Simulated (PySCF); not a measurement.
Gas-phase reaction: N + 2 C2H3 (vinyl) → CH2NH + 3 CH

Computed with PySCF and rigid-rotor harmonic-oscillator thermochemistry at 1 bar. † marks an energy on the PBE0/def2-TZVP geometry and frequencies. Open shells (unrestricted): N (multiplicity 4), C2H3 (vinyl) (multiplicity 2), CH (multiplicity 2); the rest are closed-shell singlets. Spin-orbit splitting is ignored; it lowers the true energy and changes the entropy of CH. B3LYP is the form with VWN-RPA correlation. CH2NH: computed as isolated molecules; such fragments, hydroxides, amides, oligomers or adducts are transient or little studied in the gas. Warning, spin contamination: CH (B3LYP/def2-TZVP†, PBE0/def2-QZVP†, r2SCAN/def2-TZVP†, ωB97M-V/def2-TZVP†).

PBE0/def2-QZVP† gives ΔH°(298 K) = 857 kJ.

What do B3LYP/def2-TZVP†, ωB97M-V/def2-TZVP†, r2SCAN/def2-TZVP† give?

B3LYP/def2-TZVP†: 800 kJ; ωB97M-V/def2-TZVP†: 804 kJ; r2SCAN/def2-TZVP†: 879 kJ. For scale, ΔH°(298 K) is 857 kJ at this level, 804 kJ at ωB97M-V/def2-TZVP†, and runs from 637 to 954 kJ over the 14 levels computed.
